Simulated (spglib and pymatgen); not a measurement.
# Bi₂TeSe₂: a form to analyse

```yaml
crystal:
  lattice:
    - [2.12181, 1.22503, 10.24649]
    - [-2.12181, 1.22503, 10.24649]
    - [0.00000, -2.45006, 10.24649]
  atoms:
    - { symbol: Bi, position: [0.39349, 0.39349, 0.39349] }
    - { symbol: Bi, position: [0.60321, 0.60321, 0.60321] }
    - { symbol: Te, position: [0.78504, 0.78504, 0.78504] }
    - { symbol: Se, position: [0.99757, 0.99757, 0.99757] }
    - { symbol: Se, position: [0.22068, 0.22068, 0.22068] }
```

Task: Convert this structure to an XYZ file.

Result: 
```xyz
5
Lattice="2.1218 1.2250 10.2465 -2.1218 1.2250 10.2465 0.0000 -2.4501 10.2465" Properties=species:S:1:pos:R:3 pbc="T T T"
Bi     0.0000     0.0000    12.0956
Bi     0.0000     0.0000    18.5423
Te     0.0000     0.0000    24.1317
Se     0.0000     0.0000    30.6648
Se     0.0000     0.0000     6.7837
```

Structure: Materials Project mp-1227356, relaxed with DFT. (spglib and pymatgen; tolerance 0.01 Å.)
